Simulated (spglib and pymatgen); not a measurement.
CaHo₂Se₄ in P2/m

Space group P2/m (No. 10); a = 7.003 Å, b = 4.107 Å, c = 7.181 Å, α = 90.00°, β = 107.96°, γ = 90.00°

```tsv
atom	site	symmetry	x	y	z
Ca	1f	2/m	0.0000	0.5000	0.5000
Ho	1a	2/m	0.0000	0.0000	0.0000
Ho	1e	2/m	0.5000	0.5000	0.0000
Se	2n	m	0.2402	0.5000	0.2300
Se	2m	m	0.7412	0.0000	0.2403
```

Problem. Do the factor-group analysis of the Γ-point phonons.

Solution. Point group 2/m, 7 atoms in the primitive cell, 21 modes. Γ = 4Ag + 2Bg + 5Au + 10Bu. Acoustic: Au + 2Bu. IR active: 4Au + 8Bu. Raman active: 4Ag + 2Bg. Silent: none. (Labels as in phonopy's character tables, standard setting.)

Structure: Materials Project mp-675701, relaxed with DFT. Worked out with spglib and pymatgen to 0.01 Å.
